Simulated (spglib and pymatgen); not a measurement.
## TmMn2: a form to analyse

A powder of TmMn₂ is hexagonal.

Simulated powder pattern, Mo Kα, λ = 0.71073 Å (kinematic, ideal powder, no thermal factors, no anomalous dispersion; the 18 strongest lines at most, above 1 %, up to 2θ = 45°):

```csv
2θ (°),I/Imax (%)
8.39,17
9.35,9.8
12.57,13
14.56,69
16.38,90
16.83,16
17.33,100
17.47,47
25.00,16
25.36,16
26.47,44
27.08,28
29.05,31
29.37,26
32.64,16
33.81,22
39.94,13
40.37,15
```

Task: Index the lines and give the lattice centring and cell parameters.

Result: Centring P, a = b = 5.608 Å, c = 8.724 Å, α = β = 90.00°, γ = 120.00°. Lines: 8.39° (1 0 -1 0), 9.35° (0002), 12.57° (1 0 -1 2), 14.56° (1 1 -2 0), 16.38° (1 0 -1 3), 16.83° (2 0 -2 0), 17.33° (1 1 -2 2), 17.47° (2 0 -2 1), 25.00° (1 0 -1 5), 25.36° (3 0 -3 0), 26.47° (2 1 -3 3), 27.08° (3 0 -3 2), 29.05° (2 0 -2 5), 29.37° (2 2 -4 0), 32.64° (2 1 -3 5), 33.81° (3 1 -4 3), 39.94° (3 2 -5 3), 40.37° (4 1 -5 2). The structure behind the pattern has space group P6₃/mmc (No. 194); the lines alone need not fix it.

Structure: Materials Project mp-30786, relaxed with DFT. By spglib and pymatgen, symprec 0.01 Å.
